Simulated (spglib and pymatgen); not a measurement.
```
CELL_PARAMETERS angstrom
      1.68086    -8.71925     0.00000
      1.68086     8.71925     0.00000
      0.00000     0.00000    13.00739
ATOMIC_POSITIONS crystal
  Ta 0.27830 0.72170 0.25010
  Ta 0.72170 0.27830 0.75010
  Ta 0.60950 0.39050 0.25020
  Ta 0.39050 0.60950 0.75020
  Ta 0.94360 0.05640 0.24970
  Ta 0.05640 0.94360 0.74970
  Cu 0.27960 0.72040 0.03650
  Cu 0.72040 0.27960 0.53650
  Cu 0.05410 0.94590 0.96330
  Cu 0.94590 0.05410 0.46330
  S  0.28060 0.71940 0.62970
  S  0.71940 0.28060 0.12970
  S  0.60870 0.39130 0.62980
  S  0.39130 0.60870 0.12980
  S  0.94520 0.05480 0.63170
  S  0.05480 0.94520 0.13170
  S  0.72170 0.27830 0.36760
  S  0.27830 0.72170 0.86760
  S  0.05720 0.94280 0.36970
  S  0.94280 0.05720 0.86970
  S  0.38570 0.61430 0.37170
  S  0.61430 0.38570 0.87170
```

Q: Write the same structure as an XYZ file.

A: 
```xyz
22
Lattice="1.6809 -8.7193 0.0000 1.6809 8.7193 0.0000 0.0000 0.0000 13.0074" Properties=species:S:1:pos:R:3 pbc="T T T"
Ta     1.6809     3.8661     3.2531
Ta     1.6809    -3.8661     9.7568
Ta     1.6809    -1.9095     3.2544
Ta     1.6809     1.9095     9.7581
Ta     1.6809    -7.7357     3.2479
Ta     1.6809     7.7357     9.7516
Cu     1.6809     3.8434     0.4748
Cu     1.6809    -3.8434     6.9785
Cu     1.6809     7.7758    12.5300
Cu     1.6809    -7.7758     6.0263
S      1.6809     3.8260     8.1908
S      1.6809    -3.8260     1.6871
S      1.6809    -1.8956     8.1921
S      1.6809     1.8956     1.6884
S      1.6809    -7.7636     8.2168
S      1.6809     7.7636     1.7131
S      1.6809    -3.8661     4.7815
S      1.6809     3.8661    11.2852
S      1.6809     7.7218     4.8088
S      1.6809    -7.7218    11.3125
S      1.6809     1.9932     4.8348
S      1.6809    -1.9932    11.3385
```

Coordinates from mp-1218053 of the Materials Project (computed, not measured). By spglib and pymatgen, symprec 0.01 Å.
